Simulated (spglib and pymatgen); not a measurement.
**Tl₂Pd₃Se₂: a form to analyse**

Space group R-3m, hexagonal axes (No. 166); a = 5.860 Å, b = 5.860 Å, c = 15.081 Å, α = 90.00°, β = 90.00°, γ = 120.00°

```csv
atom,site,symmetry,x,y,z
Tl,3a,-3m,0.0000,0.0000,0.0000
Tl,3b,-3m,0.0000,0.0000,0.5000
Pd,9e,.2/m,0.0000,0.5000,0.0000
Se,6c,3m,0.0000,0.0000,0.2148
```

Task: Which reflections appear in the electron diffraction pattern down [011]?

Result: one of each Friedel pair, out to 0.83 1/Å (kinematic intensities, thin crystal, no double diffraction; above 0.5 % of the strongest):

```json
[
 {"hkl": "0 1 -1", "g (1/Å)": "0.208", "d (Å)": "4.810", "I (%)": "3.4"},
 {"hkl": "0 2 -2", "g (1/Å)": "0.416", "d (Å)": "2.405", "I (%)": "100"},
 {"hkl": "3 -1 1", "g (1/Å)": "0.526", "d (Å)": "1.903", "I (%)": "1.7"},
 {"hkl": "3 -2 2", "g (1/Å)": "0.538", "d (Å)": "1.859", "I (%)": "0.6"},
 {"hkl": "300", "g (1/Å)": "0.591", "d (Å)": "1.692", "I (%)": "33"},
 {"hkl": "3 -3 3", "g (1/Å)": "0.624", "d (Å)": "1.603", "I (%)": "10"},
 {"hkl": "0 3 -3", "g (1/Å)": "0.624", "d (Å)": "1.603", "I (%)": "10"},
 {"hkl": "3 1 -1", "g (1/Å)": "0.714", "d (Å)": "1.401", "I (%)": "1.0"},
 {"hkl": "3 -4 4", "g (1/Å)": "0.758", "d (Å)": "1.319", "I (%)": "14"},
 {"hkl": "0 4 -4", "g (1/Å)": "0.832", "d (Å)": "1.202", "I (%)": "69"}
]
```

Coordinates from mp-1077903 of the Materials Project (computed, not measured). Worked out with spglib and pymatgen to 0.01 Å.
